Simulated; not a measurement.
# Ca3Fe2Ge2: relaxing a made-up structure

Starting from a made-up structure for Ca3Fe2Ge2, the aim is the relaxed cell, its shortest contacts and, where a second run follows, its electronic structure.

Program: an electronic-structure code. Level of theory: DFT, PBE, plane-wave PAW, files of the set soft_1, scalar-relativistic, ferromagnetic start, cell and ions relaxed at zero pressure; PAW set soft_1, in the first sound run; inputs show where later runs differ. Results are calculated unless marked as measured.

## Step 1: Set-up

The structure is monoclinic, space group C2/m (No. 12). The conventional cell has a = 18.483 Å, b = 3.980 Å, c = 4.502 Å, α = 90.00°, β = 103.91°, γ = 90.00°. Nearest to Ge lie 2 Fe at 2.36 Å and 7 Ca at 3.03 to 3.47 Å. Nearest to Fe lie 2 Ge at 2.36 Å and 1 Fe at 2.66 Å and 6 Ca at 2.95 to 3.29 Å. Nearest to Ca lie 2 Fe at 2.95 to 3.01 Å and 5 Ge at 3.03 to 3.14 Å. Ca has 8 Fe at 3.28 to 3.29 Å and 4 Ge at 3.41 to 3.47 Å nearest. Farther neighbours are not listed.

Structure file:

```cif
data_structure
_symmetry_space_group_name_H-M 'P 1'
_symmetry_Int_Tables_number 1
_cell_length_a 9.4533
_cell_length_b 9.4533
_cell_length_c 4.5020
_cell_angle_alpha 103.596
_cell_angle_beta 103.596
_cell_angle_gamma 24.304
_cell_volume 160.73
loop_
_atom_site_label
_atom_site_type_symbol
_atom_site_fract_x
_atom_site_fract_y
_atom_site_fract_z
_atom_site_occupancy
Ge1 Ge 0.35500 0.35500 0.34600 1
Ge2 Ge 0.64500 0.64500 0.65400 1
Fe3 Fe 0.92600 0.92600 0.42450 1
Fe4 Fe 0.07400 0.07400 0.57550 1
Ca5 Ca 0.18280 0.18280 0.17450 1
Ca6 Ca 0.81720 0.81720 0.82550 1
Ca7 Ca 0.50000 0.50000 0.00000 1
```

## Step 2: Relaxing cell and atoms

The guess takes its coordinates from another compound and its volume from a rule, so the cell and any free coordinates are relaxed together.

input.yaml

```yaml
crystal:
  lattice:
    - [9.241462428, -1.99, 0.0]
    - [9.241462428, 1.99, 0.0]
    - [-1.082531673, 0.0, 4.369911804]
  atoms:
    - { symbol: Ge, position: [0.355, 0.355, 0.346] }
    - { symbol: Ge, position: [0.645, 0.645, 0.654] }
    - { symbol: Fe, position: [0.926, 0.926, 0.4245], spin: 3.0 }
    - { symbol: Fe, position: [0.074, 0.074, 0.5755], spin: 3.0 }
    - { symbol: Ca, position: [0.1828, 0.1828, 0.1745] }
    - { symbol: Ca, position: [0.8172, 0.8172, 0.8255] }
    - { symbol: Ca, position: [0.5, 0.5, 0.0] }
magnetization:
  spin_polarized: true
kpoints:
  mp_grid: { grid: [7, 7, 6] }
scf:
  occupations: { method: fermi_dirac, width: 0.05 }
hamiltonian:
  xc: pbe
  pseudopotentials: { kind: paw, paw: { folder: soft_1 } }
relax:
  f_tol: 0.015
  max_steps: 70
  cell: {}
output:
  forces: true
  stress: true
```

Run with:

```bash
dft run input.yaml --threads 4 --pin off --max-ram 10240MiB --backend cpu --events-out ev --progress --plain --runs-dir out
```

Numbers of over 12 decimals in the logs are rounded to 6 here.

Output:

```text
basis.fft_grid_basis auto: the FFT boxes are laid along the combinations [[1, -1, 0], [0, 1, 0], [0, 0, 1]] of the cell's own vectors, 3.980, 9.453 and 4.502 Å long. The dense box has 27×64×32 points. Along the cell's own vectors, as sized, it would have 64×64×32, 2.37 times as many. Of the 4 symmetry operations that the crystal satisfies within crystal.symmetry.tolerance (time reversal apart; of a slab, those that k [...]
Engine: dft, x86_64-unknown-linux-gnu
Pseudopotentials: kind: paw
Pseudopotential: Ge, paw, valence charge 14, recommended cutoff 420 eV (normal), soft_1/Ge.paw
Pseudopotential: Fe, paw, valence charge 16, recommended cutoff 420 eV (normal), soft_1/Fe.paw
Pseudopotential: Ca, paw, valence charge 10, recommended cutoff 420 eV (normal), soft_1/Ca.paw
Functional definition: PBE
  parameter kappa = 0.804
  parameter beta = 0.066725
  exchange = pbe_x(kappa = kappa, mu = beta*pi^2/3)
  correlation = pbe_c(beta = beta)
Crystal: 7 atoms, lattice volume = 160.730 Å³
Basis set: ecut = 420 eV, 3123 PW (Γ), FFT grids on a1−a2, a2, a3, exchange–correlation on 54×128×64 points (8 copies of the dense FFT grid, shifted against one another)
Bands: 58, of which v1, the nominal top of the filled ones, is band 45 counted from 1 (44 counted from 0)
Symmetry: 4 space group operations
Space group: C2/m (ITA 12), of the structure as read, at distance tolerance 5.4e-5 Å
Magnetic group: BNS 12.58 (UNI 65), of the structure as read, at distance tolerance 5.4e-5 Å
k-points: 88 of 294
Non-local potential: Ge, projectors of the file, l = 0: 2, l = 1: 2, l = 2: 3, l = 3: 1
Non-local potential: Fe, projectors of the file, l = 0: 3, l = 1: 2, l = 2: 3, l = 3: 1
Non-local potential: Ca, projectors of the file, l = 0: 3, l = 1: 2, l = 2: 2
PAW form: soft (Blöchl's): semilocal exchange-correlation on the pseudo side does not see the compensation charge
PAW one-centre angular grid: Ge, 590 points (default); XC on 64 Gauss nodes
PAW one-centre angular grid: Fe, 590 points (default); XC on 64 Gauss nodes
PAW one-centre angular grid: Ca, 110 points (default); XC on 64 Gauss nodes
Initial density: superposition of atomic densities (chi_scale 0.1, normalization cell, long waves kept (reshape's long-wave potential 0.07 eV rms))
Starting moments: Σ|m| = 6 μB on 2 of 7 sites
Initial wavefunctions: pseudopotential atomic-orbital guess
Functional: x = pbe(κ = 0.804, μ = 0.219515), c = pbe(β = 0.066725)
SCF iter   1: F=—  HF=-23002.945914 eV  |F-HF|=—  |Δ(HF+E_count)|=         —  Δρ=2.53e-2 (↑2.20e-2 ↓2.53e-2)  dr2=6.65e0  dr2_m=3.76e-2  M=5.672 μB ∫|m|=6.319 μB  β_m=0.30  ethr=3.10e-3  ⟨swp⟩=10.1  Hψ=47322  notcnv=0  defer=32
Mixer restart at iter 1: flushing history
preconditioner: auto → Kerker (q_TF=auto, 2.477 Å⁻¹)  [metal: Δε(μ)=0.008 eV  Ē_g=15.079 eV  σ=0.050 eV  W_gap=0.04  n_scr=42 (ndim 8)  ℏωp=24.2 eV  f_vac=0.000  D(μ)=8.22/eV (n_scr^D=74)]
spin=Collinear: Kerker preconditioning applied to the charge; magnetization (m = ρ↑ − ρ↓) channel mixes plain (no charge-response kernel on spin).
SCF iter   2: F=—  HF=-23002.103153 eV  |F-HF|=—  |Δ(HF+E_count)|=   8.43e-1  Δρ=1.66e-2 (↑1.47e-2 ↓1.66e-2)  dr2=3.69e0  dr2_m=2.13e-2  M=5.523 μB ∫|m|=6.230 μB  β_m=0.50  ethr=3.10e-3  ⟨swp⟩=2.9  Hψ=18619  notcnv=0  defer=392
SCF iter   3: F=—  HF=-23002.512437 eV  |F-HF|=—  |Δ(HF+E_count)|=   4.09e-1  Δρ=9.54e-3 (↑9.54e-3 ↓8.75e-3)  dr2=9.34e-1  dr2_m=4.64e-2  M=5.299 μB ∫|m|=6.094 μB  β_m=0.56  ethr=3.10e-3  ⟨swp⟩=3.0  Hψ=16171  notcnv=0  defer=392
SCF iter   4: F=—  HF=-23002.548666 eV  |F-HF|=—  |Δ(HF+E_count)|=   3.62e-2  Δρ=1.08e-2 (↑2.73e-3 ↓1.08e-2)  dr2=6.20e-1  dr2_m=3.30e-2  M=5.159 μB ∫|m|=5.970 μB  β_m=0.67  ethr=1.04e-3  ⟨swp⟩=3.0  Hψ=17032  notcnv=0  defer=499
SCF iter   5: F=—  HF=-23002.514104 eV  |F-HF|=—  |Δ(HF+E_count)|=   3.46e-2  Δρ=8.35e-3 (↑8.35e-3 ↓5.03e-3)  dr2=2.08e-1  dr2_m=9.64e-3  M=5.061 μB ∫|m|=5.913 μB  β_m=0.60  ethr=6.89e-4  ⟨swp⟩=3.7  Hψ=18709  notcnv=0  defer=499
SCF iter   6: F=—  HF=-23002.545388 eV  |F-HF|=—  |Δ(HF+E_count)|=         —  Δρ=3.21e-3 (↑3.21e-3 ↓2.74e-3)  dr2=3.71e-2  dr2_m=2.59e-3  M=5.085 μB ∫|m|=5.903 μB  β_m=0.60  ethr=2.31e-4  ⟨swp⟩=2.6  Hψ=20012  notcnv=0  defer=556
Mixer restart at iter 6: flushing history
SCF iter   7: F=—  HF=-23002.562539 eV  |F-HF|=—  |Δ(HF+E_count)|=   1.72e-2  Δρ=1.93e-3 (↑1.20e-3 ↓1.93e-3)  dr2=6.80e-3  dr2_m=1.36e-3  M=5.112 μB ∫|m|=5.911 μB  β_m=0.60  ethr=4.12e-5  ⟨swp⟩=2.1  Hψ=19548  notcnv=0  defer=556
SCF iter   8: F=—  HF=-23002.560222 eV  |F-HF|=—  |Δ(HF+E_count)|=   2.32e-3  Δρ=1.86e-3 (↑1.20e-3 ↓1.86e-3)  dr2=1.14e-2  dr2_m=6.68e-4  M=5.126 μB ∫|m|=5.921 μB  β_m=0.53  ethr=7.56e-6  ⟨swp⟩=2.0  Hψ=19835  notcnv=0  defer=556
SCF iter   9: F=—  HF=-23002.562859 eV  |F-HF|=—  |Δ(HF+E_count)|=   2.64e-3  Δρ=7.91e-4 (↑4.76e-4 ↓7.91e-4)  dr2=1.01e-3  dr2_m=1.81e-4  M=5.135 μB ∫|m|=5.914 μB  β_m=0.72  ethr=7.56e-6  ⟨swp⟩=2.0  Hψ=19325  notcnv=0  defer=556
SCF iter  10: F=—  HF=-23002.563370 eV  |F-HF|=—  |Δ(HF+E_count)|=   5.11e-4  Δρ=6.82e-4 (↑2.15e-4 ↓6.82e-4)  dr2=1.10e-3  dr2_m=1.05e-4  M=5.129 μB ∫|m|=5.899 μB  β_m=0.86  ethr=1.12e-6  ⟨swp⟩=2.0  Hψ=13648  notcnv=0  defer=548
SCF iter  11: F=—  HF=-23002.563589 eV  |F-HF|=—  |Δ(HF+E_count)|=   2.20e-4  Δρ=1.54e-4 (↑3.79e-5 ↓1.54e-4)  dr2=5.73e-5  dr2_m=7.65e-6  M=5.125 μB ∫|m|=5.887 μB  β_m=0.72  ethr=1.12e-6  ⟨swp⟩=2.0  Hψ=12624  notcnv=0  defer=548
SCF iter  12: F=—  HF=-23002.563564 eV  |F-HF|=—  |Δ(HF+E_count)|=   2.51e-5  Δρ=3.93e-5 (↑2.56e-5 ↓3.93e-5)  dr2=3.44e-6  dr2_m=8.05e-7  M=5.125 μB ∫|m|=5.886 μB  β_m=0.66  ethr=6.37e-8  ⟨swp⟩=2.0  Hψ=16943  notcnv=0  defer=548
SCF iter  13: F=—  HF=-23002.563564 eV  |F-HF|=—  |Δ(HF+E_count)|=   1.34e-9  Δρ=2.12e-5 (↑1.16e-5 ↓2.12e-5)  dr2=9.24e-7  dr2_m=1.79e-7  M=5.126 μB ∫|m|=5.887 μB  β_m=0.83  ethr=3.83e-9  ⟨swp⟩=2.0  Hψ=16031  notcnv=0  defer=548
SCF iter  14: F=—  HF=-23002.563565 eV  |F-HF|=—  |Δ(HF+E_count)|=   5.83e-7  Δρ=6.41e-6 (↑3.43e-6 ↓6.41e-6)  dr2=1.08e-7  dr2_m=2.10e-8  M=5.126 μB ∫|m|=5.886 μB  β_m=0.92  ethr=1.03e-9  ⟨swp⟩=2.0  Hψ=12951  notcnv=0  defer=548
SCF iter  15: F=-23002.563565 eV  HF=-23002.563565 eV  |F-HF|=3.48e-9  |Δ(HF+E_count)|=   6.17e-8  Δρ=3.19e-6 (↑8.45e-7 ↓3.19e-6)  dr2=1.70e-8  dr2_m=3.41e-9  M=5.126 μB ∫|m|=5.886 μB  ethr=1.11e-10  ⟨swp⟩=2.0  Hψ=35902  notcnv=0
SCF 1 converged in 15 iterations: F = -23002.563565 eV  dr2 = 1.70e-8
  greatest PAW one-centre occupation: 1.001 electrons in one spin orbital (limit 2), on the Fe atom at site 3 (counted from 0), in its partial waves of l = 1
[...]
relax step   6: F+E_penalty+E_count = -23003.07483668 eV  Δ(F+E_penalty+E_count) = -1.773e-3 eV  max|allowed force component| = 1.344e-2 eV/Å  Δτ_max = 0.0109 Å  P = -0.014 GPa  Ω = 159.496 Å³  energy of the carried Pulay correction = +2.491e-4 eV  (11 SCF iters, dr2 threshold 6.14e-7 eV, accepted)
[...]
relax step   7: F+E_penalty+E_count = -23003.07490048 eV  Δ(F+E_penalty+E_count) = -6.381e-5 eV  max|allowed force component| = 7.544e-3 eV/Å  Δτ_max = 0.0016 Å  P = -0.001 GPa  Ω = 159.499 Å³  energy of the carried Pulay correction = +2.483e-4 eV  (10 SCF iters, dr2 threshold 1.37e-8 eV, accepted)
Basis set: ecut = 420 eV, 3117 PW (Γ), FFT grids on a1−a2, a2, a3, exchange–correlation on 60×128×60 points (8 copies of the dense FFT grid, shifted against one another)
Initial wavefunctions: pseudopotential atomic-orbital guess (no wavefunctions were taken with the density)
iter 1 solved again at ethr=6.80e-7 eV; its pass at ethr=3.10e-3 eV (dr2=6.12e-4 eV) is discarded
SCF iter   1: F=—  HF=-23003.074834 eV  |F-HF|=—  |Δ(HF+E_count)|=         —  Δρ=1.07e-4 (↑1.07e-4 ↓8.48e-5)  dr2=7.60e-6  dr2_m=5.82e-7  M=3.467 μB ∫|m|=4.435 μB  β_m=0.65  ethr=6.80e-7  ⟨swp⟩=3.0  Hψ=71178  notcnv=0
preconditioner: auto → Kerker (q_TF=auto, 2.283 Å⁻¹)  [metal: Δε(μ)=0.004 eV  Ē_g=16.281 eV  σ=0.050 eV  W_gap=0.02  n_scr=34 (ndim 8)  ℏωp=24.2 eV  f_vac=0.000  D(μ)=6.93/eV (n_scr^D=50)]
spin=Collinear: Kerker preconditioning applied to the charge; magnetization (m = ρ↑ − ρ↓) channel mixes plain (no charge-response kernel on spin).
SCF iter   2: F=—  HF=-23003.075118 eV  |F-HF|=—  |Δ(HF+E_count)|=   2.84e-4  Δρ=3.96e-5 (↑3.96e-5 ↓3.44e-5)  dr2=5.78e-7  dr2_m=4.66e-7  M=3.468 μB ∫|m|=4.436 μB  β_m=0.58  ethr=8.45e-9  ⟨swp⟩=2.1  Hψ=13603  notcnv=0
SCF iter   3: F=—  HF=-23003.075155 eV  |F-HF|=—  |Δ(HF+E_count)|=   3.72e-5  Δρ=1.44e-5 (↑1.28e-5 ↓1.44e-5)  dr2=2.14e-7  dr2_m=3.70e-8  M=3.468 μB ∫|m|=4.436 μB  β_m=0.62  ethr=6.43e-10  ⟨swp⟩=2.0  Hψ=18373  notcnv=0
SCF iter   4: F=—  HF=-23003.075160 eV  |F-HF|=—  |Δ(HF+E_count)|=   4.95e-6  Δρ=1.59e-5 (↑1.59e-5 ↓3.06e-6)  dr2=3.31e-7  dr2_m=1.02e-7  M=3.468 μB ∫|m|=4.436 μB  β_m=0.71  ethr=2.38e-10  ⟨swp⟩=2.2  Hψ=18346  notcnv=0
SCF iter   5: F=—  HF=-23003.075161 eV  |F-HF|=—  |Δ(HF+E_count)|=   3.94e-7  Δρ=1.02e-5 (↑1.02e-5 ↓3.09e-6)  dr2=3.00e-7  dr2_m=2.05e-8  M=3.468 μB ∫|m|=4.436 μB  β_m=0.82  ethr=2.38e-10  ⟨swp⟩=2.0  Hψ=12398  notcnv=0
SCF iter   6: F=—  HF=-23003.075161 eV  |F-HF|=—  |Δ(HF+E_count)|=   1.68e-7  Δρ=7.08e-6 (↑7.08e-6 ↓3.07e-6)  dr2=2.04e-7  dr2_m=6.85e-9  M=3.468 μB ∫|m|=4.436 μB  β_m=0.87  ethr=2.38e-10  ⟨swp⟩=2.0  Hψ=16194  notcnv=0
SCF iter   7: F=—  HF=-23003.075161 eV  |F-HF|=—  |Δ(HF+E_count)|=   1.58e-7  Δρ=2.36e-6 (↑2.36e-6 ↓1.37e-6)  dr2=3.59e-8  dr2_m=5.79e-10  M=3.468 μB ∫|m|=4.436 μB  β_m=0.90  ethr=2.27e-10  ⟨swp⟩=2.0  Hψ=12707  notcnv=0
SCF iter   8: F=—  HF=-23003.075161 eV  |F-HF|=—  |Δ(HF+E_count)|=   4.36e-8  Δρ=7.75e-7 (↑7.75e-7 ↓1.76e-7)  dr2=1.77e-9  dr2_m=1.71e-10  M=3.468 μB ∫|m|=4.435 μB  β_m=0.95  ethr=3.99e-11  ⟨swp⟩=2.0  Hψ=15518  notcnv=0
SCF iter   9: F=—  HF=-23003.075161 eV  |F-HF|=—  |Δ(HF+E_count)|=   2.26e-7  Δρ=2.18e-7 (↑9.88e-8 ↓2.18e-7)  dr2=1.42e-10  dr2_m=1.02e-11  M=3.468 μB ∫|m|=4.435 μB  β_m=0.98  ethr=1.97e-12  ⟨swp⟩=2.1  Hψ=18454  notcnv=0
SCF iter  10: F=—  HF=-23003.075161 eV  |F-HF|=—  |Δ(HF+E_count)|=  4.07e-10  Δρ=1.14e-7 (↑1.14e-7 ↓3.95e-8)  dr2=1.76e-11  dr2_m=7.06e-12  M=3.468 μB ∫|m|=4.435 μB  β_m=0.99  ethr=1.00e-12  ⟨swp⟩=2.0  Hψ=12818  notcnv=0
SCF iter  11: F=-23003.075161 eV  HF=-23003.075161 eV  |F-HF|=2.55e-11  |Δ(HF+E_count)|=  3.64e-12  Δρ=5.16e-8 (↑5.16e-8 ↓5.14e-8)  dr2=2.47e-11  dr2_m=1.49e-13  M=3.468 μB ∫|m|=4.435 μB  ethr=1.00e-12  ⟨swp⟩=2.1  Hψ=28993  notcnv=0
SCF 8 converged in 11 iterations: F = -23003.075161 eV  dr2 = 2.47e-11
relax step   8: F+E_penalty+E_count = -23003.07516092 eV  Δ(F+E_penalty+E_count) = -2.604e-4 eV  max|allowed force component| = 7.256e-3 eV/Å  Δτ_max = 0.0000 Å  P = +0.007 GPa  Ω = 159.499 Å³  stress off target by 2.95e-2 GPa  SCF on the basis re-selected at this cell (its energy is not comparable with the rows above)  (11 SCF iters)
basis re-selected at this cell: Δ(F+E_penalty+E_count) = -2.604e-4 eV, ΔP = +0.008 GPa vs the last step (what re-selecting the basis moved, of the pressure what is left beyond the Pulay correction that the steps carried, after the strain that the cell walked since its last selection, with what the two solves' SCF thresholds leave and, on support functions, any second-order correction that the steps lacked; it is no measure of the basis error at this ecutwfc). The dense FFT grid was sized anew with the basis: this SCF ran on 30×64×30 points, the steps before it on 27×64×32, so part of this shift can come from that change (see relax.cell in the input reference). [rest of the remark cut]
SCF converged after 11 iterations
Magnetization: 3.4677 μB (46.7338 up, 43.2662 down)
Absolute magnetization: 4.4410 μB (∫|ρ↑−ρ↓|, with the PAW one-centre terms)
Spin contamination: 0.3080 ħ² per cell (⟨S²⟩ above its minimum at these occupations)
Per-site moments (μB) at R_I (Å): [(-0.038681, 0.993405), (-0.038681, 0.993405), (1.659520, 0.861350), (1.659520, 0.861350), (0.024874, 1.245690), (0.024874, 1.245690), (-0.076352, 1.298520)]
Free energy (F): -23003.075161 eV
Harris-Foulkes:  -23003.075161 eV  (|F-HF|=2.55e-11)
Internal energy: -23003.018900 eV  (E = F + TS)
E sigma→0 (E₀):  -23003.047031 eV
Entropy (-TS):   -0.056261 eV (-8.037 meV/atom)
Fermi energy:    9.031609 eV
--- Per-component energies (eV) ---
  E_band       = -1362.450791
  E_kinetic    = 1613.486379
  E_local      = -14253.447195  (includes V_loc(G=0)·N_el)
  E_nonlocal   = 1289.481455
  E_hartree    = 6167.795161
  E_xc         = -747.334876
  E_vxc        = -889.479741  (∫ρ·V_xc dr)
  E_paw        = -9390.366366  (= ΣΔE_a)
  E_vpaw       = -1458.079540  (= ΣTr[D̂ρ^β])
  E_aug_tail   = -0.001925  (compensation charges beyond the density's cutoff)
  E_ewald      = -7682.631533
  E_smearing   = -0.056261  (= −TS)
  E_closure    = 0.000000  (closes the sum)
  Σ components = -23003.075161   (vs F -23003.075161, Δ=0.00e0)
--- Forces (eV/Å), atoms counted from 1 ---
  atom   1  Ge     0.00028223     0.00000000    -0.00014208
  atom   2  Ge    -0.00028223     0.00000000     0.00014208
  atom   3  Fe     0.00725588     0.00000000     0.00224292
  atom   4  Fe    -0.00725588     0.00000000    -0.00224292
  atom   5  Ca    -0.00023753     0.00000000    -0.00016003
  atom   6  Ca     0.00023753     0.00000000     0.00016003
  atom   7  Ca     0.00000000     0.00000000     0.00000000
  max |Σ_I F_I| component: 8.67e-19 eV/Å
--- Stress (GPa, compression-positive) ---
       -0.009481       0.000000      -0.002684
        0.000000       0.029499       0.000000
       -0.002684       0.000000       0.000139
  P = ⅓ Tr σ = 0.0067 GPa (0.067 kbar)
--- Relaxed structure (7 steps of the walk, 7 accepted, 1 SCFs on fresh bases) ---
  F+E_penalty+E_count = -23003.07516092 eV   max|allowed force component| = 7.256e-3 eV/Å   (the final SCF, on the basis selected at the relaxed cell)
  cell:  # Å, volume = 159.4995 Å³
    - [8.779268, -2.102537, -0.111688]
    - [8.779268, 2.102537, -0.111688]
    - [-1.081204, -2.3470191324445227e-17, 4.334188]
  atoms:
    - { symbol: Ge, position: [0.369372, 0.369372, 0.369398] }
    - { symbol: Ge, position: [0.630628, 0.630628, 0.630602] }
    - { symbol: Fe, position: [0.938521, 0.938521, 0.438517] }
    - { symbol: Fe, position: [0.061479, 0.061479, 0.561483] }
    - { symbol: Ca, position: [0.181162, 0.181162, 0.181162] }
    - { symbol: Ca, position: [0.818838, 0.818838, 0.818838] }
    - { symbol: Ca, position: [0.5, 0.5, 3.469446951953614e-18] }
```

Run time: 2.9 min. Hardware: 4 threads of Intel Xeon Platinum 8375C at 2.90GHz (Ice Lake), shared host; peak memory 1.5 GiB.

Step by step:

```tsv
step	energy less that of the first step (eV)	largest force component (eV/Å)	pressure (GPa)	volume (Å³)
1	0.0000	1.3699	1.26	160.73
2	-0.4025	0.5644	-0.56	164.62
3	-0.4740	0.1933	-0.46	161.54
4	-0.5010	0.1616	-0.02	159.42
5	-0.5095	0.0438	-0.29	160.29
6	-0.5113	0.0134	-0.01	159.50
7	-0.5113	0.0075	0.00	159.50
8*	-0.5116	0.0073	0.01	159.50
```

Relaxation steps marked * repeat the geometry before them on a plane-wave basis chosen anew for their cell, so energy and pressure can jump there.

The run keeps the 4 symmetry operations that it works with, so distortions that break them were not tested.

```tsv
cell as run	before	after	change
a (Å)	9.453	9.028	-4.5 %
b (Å)	9.453	9.028	-4.5 %
c (Å)	4.502	4.467	-0.8 %
α (°)	103.60	104.32	+0.7 %
β (°)	103.60	104.32	+0.7 %
γ (°)	24.30	26.93	+10.8 %
volume (Å³/atom)	22.96	22.79	-0.8 %
```

The atoms that moved most (Å, as changes of fractional coordinates times the final cell):

```tsv
atom	dx	dy	dz	length
Ge1	0.227	0.000	0.098	0.247
Ge2	-0.227	0.000	-0.098	0.247
Fe4	-0.205	0.000	-0.058	0.213
Fe3	0.205	0.000	0.058	0.213
Ca6	0.036	0.000	-0.029	0.046
Ca5	-0.036	0.000	0.029	0.046
```

Numbers from this step:

```
free energy             : -23003.0752 eV
energy at zero smearing : -23003.0470 eV
smearing term TS        : 0.05626 eV
Fermi energy            : 9.032 eV
magnetization           : 3.468 μB
absolute magnetization  : 4.441 μB
site moments            : -0.03868, -0.03868, 1.660, 1.660, 0.02487, 0.02487, -0.07635 μB
electrons               : 90
symmetry operations     : 4
pressure                : 0.006719 GPa
```

Site moment by atom:

```tsv
atom	site moment (μB)
Ge1	-0.04
Ge2	-0.04
Fe3	1.66
Fe4	1.66
Ca5	0.02
Ca6	0.02
Ca7	-0.08
```

The shortest distance of each pair, which need not be the same contact before and after:

```tsv
pair	guess (Å)	relaxed (Å)
Fe–Fe	2.655	2.088
Fe–Ge	2.363	2.408
Ca–Fe	2.951	3.020
Ca–Ge	3.025	3.148
Ca–Ca	3.805	3.726
```

The relaxation ends with a largest force component of 0.0073 eV/Å and a pressure of 0.01 GPa.

(Continued in part 2 of 2.)

[Logs are printed without paths, hosts, clocks, repeated set-up lines and the standing remarks that a program may print on its own settings, such as how far it seeks lower states.]

[Hosts, paths, dates, database ids (printed as entryN), source tags and the programs' standing remarks are cut or masked in the printed files.]
